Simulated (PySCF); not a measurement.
Gas-phase reaction: 3 Al(CH₃)₂NH₂ → 3 AlH₃.NH₃ + 2 C₃H₃ (propargyl)

Computed with PySCF and rigid-rotor harmonic-oscillator thermochemistry at 1 bar. † marks an energy on the PBE0/def2-TZVP geometry and frequencies; other levels use their own. CCSD(T) freezes the core. 6-31G* has spherical d functions here. Open shells (unrestricted): C₃H₃ (propargyl) (multiplicity 2); the rest are closed-shell singlets. B3LYP is the form with VWN-RPA correlation. Adducts (AlH₃.NH₃) have no counterpoise correction, and HF, PBE, BLYP, B3LYP and PBE0 lack dispersion. Methyl groups turn as free rotors in Al(CH₃)₂NH₂. Al(CH₃)₂NH₂, AlH₃.NH₃: computed as isolated molecules; such fragments, hydroxides, amides, oligomers or adducts are transient or little studied in the gas. CCSD(T) isn't extrapolated to the basis-set limit. The harmonic model lacks anharmonicity and excited electronic states, which grow with temperature; levels with a mode under 35 cm⁻¹ are left out. Warning, large T1 diagnostic: C₃H₃ (propargyl) (CCSD(T)/def2-SVP†). Warning, spin contamination: C₃H₃ (propargyl) (CCSD(T)/def2-SVP†, HF/6-31G*, HF/def2-TZVP†).

ΔH° and ΔS° at 298 K: B3LYP/def2-TZVP† 947 kJ, 284 J/K; CCSD(T)/def2-SVP† 898 kJ, 284 J/K; HF/6-31G* 760 kJ, 296 J/K; HF/def2-TZVP† 785 kJ, 284 J/K.

Problem. With the heat capacities included, give log10 K (1 bar) at 500, 600, 1000, 1600, 2000 K from B3LYP/def2-TZVP†, CCSD(T)/def2-SVP†, HF/6-31G*, HF/def2-TZVP†.

Solution. 
```json
[
 {"T (K)": "500", "B3LYP/def2-TZVP†": "-83.9", "CCSD(T)/def2-SVP†": "-78.9", "HF/6-31G*": "-63.8", "HF/def2-TZVP†": "-67.0"},
 {"T (K)": "600", "B3LYP/def2-TZVP†": "-67.4", "CCSD(T)/def2-SVP†": "-63.1", "HF/6-31G*": "-50.4", "HF/def2-TZVP†": "-53.2"},
 {"T (K)": "1000", "B3LYP/def2-TZVP†": "-34.0", "CCSD(T)/def2-SVP†": "-31.5", "HF/6-31G*": "-23.5", "HF/def2-TZVP†": "-25.6"},
 {"T (K)": "1600", "B3LYP/def2-TZVP†": "-15.1", "CCSD(T)/def2-SVP†": "-13.5", "HF/6-31G*": "-8.1", "HF/def2-TZVP†": "-9.8"},
 {"T (K)": "2000", "B3LYP/def2-TZVP†": "-8.8", "CCSD(T)/def2-SVP†": "-7.5", "HF/6-31G*": "-2.9", "HF/def2-TZVP†": "-4.5"}
]
```
